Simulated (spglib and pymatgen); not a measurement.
A powder of NaPrTiO4 is tetragonal.

Simulated powder pattern, Cu Kα, λ = 1.54184 Å (kinematic, ideal powder, no thermal factors, no anomalous dispersion; the 18 strongest lines at most, above 1 %, up to 2θ = 90°):

```
2θ (°)  I/Imax (%)
------  ----------
6.74           100
27.25           43
31.30           44
33.55           33
34.21          5.1
34.26          8.6
41.33          7.5
41.95          4.9
43.72           15
48.18           19
48.67           11
54.25          6.8
54.72          4.7
56.23           11
58.59           15
65.31          6.5
70.51          5.3
80.39          4.8
```

**Question.** Assign Miller indices and find the cell.

**Answer.** Centring P, a = b = 3.7774 Å, c = 13.1065 Å, α = β = γ = 90.00°. Lines: 6.74° (001), 27.25° (102), 31.30° (103), 33.55° (110), 34.21° (005), 34.26° (111), 41.33° (006), 41.95° (105), 43.72° (114), 48.18° (200), 48.67° (115), 54.25° (116), 54.72° (107), 56.23° (212), 58.59° (213), 65.31° (206), 70.51° (220), 80.39° (310). The structure behind the pattern has space group P4/nmm, origin choice 1 (No. 129); the lines alone need not fix it.

Coordinates from mp-1104533 of the Materials Project (computed, not measured). (spglib and pymatgen; tolerance 0.01 Å.)
